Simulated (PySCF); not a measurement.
Gas-phase reaction: CF4 + C5H8 (cyclic) → 2 CH2CF2 + 2 CH2

Computed with PySCF and rigid-rotor harmonic-oscillator thermochemistry at 1 bar. † marks an energy on the PBE0/def2-TZVP geometry and frequencies; other levels use their own. MP2 and CCSD(T) freeze the core. 6-31G* has spherical d functions here. Open shells (unrestricted): CH2 (multiplicity 3); the rest are closed-shell singlets. B3LYP is the form with VWN-RPA correlation. MP2 isn't extrapolated to the basis-set limit. CCSD(T) isn't extrapolated to the basis-set limit.

| level | ΔH°(298 K), kJ |
|---|---|
| B3LYP/6-31G* | 965 |
| BLYP/def2-TZVP† | (withheld) |
| CCSD(T)/def2-SVP† | 972 |
| HF/6-31G* | 731 |
| HF/def2-TZVP† | 691 |
| M06-2X/def2-TZVP† | (withheld) |
| MP2/def2-TZVPP† | (withheld) |
| PBE/def2-TZVP† | 953 |
| PBE0/def2-SVP† | 1000 |
| LDA/def2-TZVP† | (withheld) |

Problem. What belongs in the gaps?

Solution. 
- BLYP/def2-TZVP†, ΔH°(298 K), kJ: 880
- M06-2X/def2-TZVP†, ΔH°(298 K), kJ: 954
- MP2/def2-TZVPP†, ΔH°(298 K), kJ: 1001
- LDA/def2-TZVP†, ΔH°(298 K), kJ: 1128
